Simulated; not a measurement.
Molecule: isopropyl alcohol, C₃H₈O, charge 0, multiplicity 1. 
Geometry from a B3LYP-D3(BJ)/def2-TZVP optimisation:
SMILES: CC(C)O
```xyz
12

O      0.0347     1.3712    -0.1556
C     -0.0020     0.0373     0.3642
H      0.8765     1.7719     0.0865
H      0.0091     0.0792     1.4623
C     -1.3197    -0.5631    -0.0881
C      1.1999    -0.7688    -0.1098
H     -1.3550    -0.6146    -1.1781
H      1.2108    -0.8247    -1.2002
H     -2.1540     0.0500     0.2534
H      2.1353    -0.3089     0.2197
H     -1.4404    -1.5708     0.3127
H      1.1710    -1.7843     0.2909
```

CCSD(T) with the program in growing basis sets, 26 correlated electrons. Correlated levels leave the core frozen unless marked. UHF or UKS for open shells. Spin-orbit coupling is left out. Non-relativistic. Costs are ratios of core time to the smallest set, on shared machines of one kind, and rough; they hold the program's checks for lower states.

| basis | functions | cost over smallest | E(corr) (Eh) | electronic atomisation energy (kcal/mol) |
|---|---|---|---|---|
| cc-pVDZ | 96 | 1× | -0.6931 | 1030.5 |
| cc-pVTZ | 232 | 20× | -0.8462 | 1083.2 |

Formally CCSD grows as o²v⁴ and (T) as o³v⁴; with o = 13 and v going from 79 to 215 both grow 55-fold in the last step, while integrals and the mean field grow more slowly. That step adds 153.1 mEh of correlation energy and 52.7 kcal/mol to the atomisation energy.
